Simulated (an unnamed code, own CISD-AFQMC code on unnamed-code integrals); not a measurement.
CH3FSi, SMILES `F[C][SiH3]` (excited singlet) (charge 0, multiplicity 1). This singlet is an excited state, 0.15 eV above the relaxed triplet at the level frozen-core CCSD(T)/cc-pVTZ // PBE0-D3(BJ)/def2-TZVP (unnamed code).

Cartesian coordinates (Å):
```xyz
6

F      2.1620    -0.3821     0.1789
C      1.3153     0.2451    -0.5934
Si    -0.5174     0.0342     0.0418
H     -0.7578    -0.7710     1.2720
H     -1.2201    -0.5605    -1.1257
H     -0.9820     1.4343     0.2264
```
Charge 0, spin multiplicity 1.

Frozen-core correlation energies in cc-pVDZ at a geometry from PBE0-D3(BJ)/def2-TZVP, on an HF energy of -427.84564 Ha (<S^2> = 0.00, restricted and unstable towards unrestricted orbitals). Wave-function levels are from the unnamed code, the walk from an own CISD-AFQMC code on the unnamed code integrals (time step 0.005/Ha, trial state from CCSD amplitudes, largest double 0.07).

| level | correlation energy (mHa) |
|---|---|
| MP2 | -394.6 |
| CCSD | -437.3 |
| CCSD(T) | -448.9 |
| CCSDT(Q) | -451.3 |

### Question
What correlation energy does phaseless AFQMC give, and where does it lie among these levels?

### Answer
-451.7 ± 0.4 mHa (one standard error). AFQMC minus each level: MP2 -57.1 mHa, CCSD -14.4 mHa, CCSD(T) -2.8 mHa, CCSDT(Q) -0.4 mHa.
